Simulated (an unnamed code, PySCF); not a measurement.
Molecule: NaH, charge 0, multiplicity 1. SMILES: [NaH]
Structure (B3LYP-D3(BJ)/def2-TZVP (unnamed code) minimum search):
```
Na
H 1 1.8820
```
Charge 0, spin multiplicity 1.

Quantity: vertical ionisation energy (to the doublet state of charge +1; each state is the SCF solution reached for its spin), in eV. Valence correlation only, unless marked. Open shells are spin-unrestricted. No spin-orbit coupling. No relativistic terms. Basis-set limits of correlation are two-point, X^-3; Hartree-Fock from the larger set.

```csv
level,program,vertical ionisation energy (eV)
SVWN5/def2-TZVPD,unnamed code,7.58
r2SCAN/def2-TZVPD,unnamed code,7.20
BHLYP/def2-TZVPD,unnamed code,7.30
CAM-B3LYP/def2-TZVPD,unnamed code,7.51
wB97M-V/def2-TZVPD,unnamed code,7.45
wB97X-V/def2-TZVPD,unnamed code,7.32
CCSD/def2-QZVPPD,unnamed code,7.13
"CCSD/CBS(def2-TZVPPD,def2-QZVPPD)",unnamed code,7.15
"CCSD(T)/CBS(def2-TZVPPD,def2-QZVPPD)",unnamed code,7.15
```

For comparison, minus the highest occupied orbital energy (PySCF): 4.25 eV at TPSS/def2-TZVPD, 5.64 eV at MN15/def2-TZVPD, 3.82 eV at M06-L/def2-TZVPD.
